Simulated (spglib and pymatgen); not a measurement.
# Nd$_{2}$InNi$_{2}$: one structure

```cif
data_In2Nd4Ni4
_chemical_formula_sum 'Nd4 In2 Ni4'
_space_group_name_H-M_alt 'Pbam'
_space_group_IT_number 55
_space_group_name_Hall '-P 2 2ab'
_cell_length_a 7.53329
_cell_length_b 7.72200
_cell_length_c 3.77392
_cell_angle_alpha 90.000
_cell_angle_beta 90.000
_cell_angle_gamma 90.000
loop_
_space_group_symop_operation_xyz
  'x, y, z'
  '-x, -y, -z'
  '-x, -y, z'
  'x, y, -z'
  'x+1/2, -y+1/2, -z'
  '-x+1/2, y+1/2, z'
  '-x+1/2, y+1/2, -z'
  'x+1/2, -y+1/2, z'
loop_
_atom_site_label
_atom_site_type_symbol
_atom_site_symmetry_multiplicity
_atom_site_Wyckoff_symbol
_atom_site_fract_x
_atom_site_fract_y
_atom_site_fract_z
_atom_site_occupancy
Nd1 Nd 4 h 0.32977 0.18273 0.50000 1
In1 In 2 a 0.00000 0.00000 0.00000 1
Ni1 Ni 4 g 0.12461 0.38984 0.00000 1
```

Problem. Compute the powder pattern for Co Kα radiation (λ = 1.79026 Å).

Solution. Simulated powder pattern, Co Kα, λ = 1.79026 Å (kinematic, ideal powder, no thermal factors, no anomalous dispersion; the 30 strongest lines at most, above 1 %, up to 2θ = 90°):

| 2θ (°) | I/Imax (%) | hkl |
|---|---|---|
| 30.20 | 12 | (120) |
| 30.66 | 22 | (210) |
| 33.66 | 20 | (111) |
| 38.74 | 72 | (021) |
| 38.78 | 32 | (220) |
| 39.24 | 47 | (201) |
| 41.26 | 86 | (121) |
| 41.61 | 100 | (211) |
| 43.12 | 42 | (130) |
| 44.03 | 43 | (310) |
| 49.82 | 11 | (230) |
| 56.64 | 32 | (002) |
| 57.20 | 17 | (140) |
| 58.58 | 11 | (410) |
| 59.74 | 7.7 | (330) |
| 64.58 | 14 | (141) |
| 65.79 | 5.6 | (212) |
| 65.87 | 16 | (411) |
| 66.95 | 33 | (331) |
| 70.76 | 11 | (222) |
| 73.75 | 17 | (132) |
| 74.40 | 18 | (312) |
| 78.75 | 5.8 | (232) |
| 79.20 | 17 | (151) |
| 81.10 | 10 | (511) |
| 84.74 | 12 | (142) |
| 85.76 | 15 | (521)+(350) |
| 85.91 | 8.2 | (412) |
| 86.91 | 5.7 | (332) |
| 89.67 | 6.1 | (441) |

The structure is the DFT-relaxed one (GGA, GGA+U or r2SCAN) of Materials Project entry mp-1079588. Analysis: spglib and pymatgen, 0.01 Å.
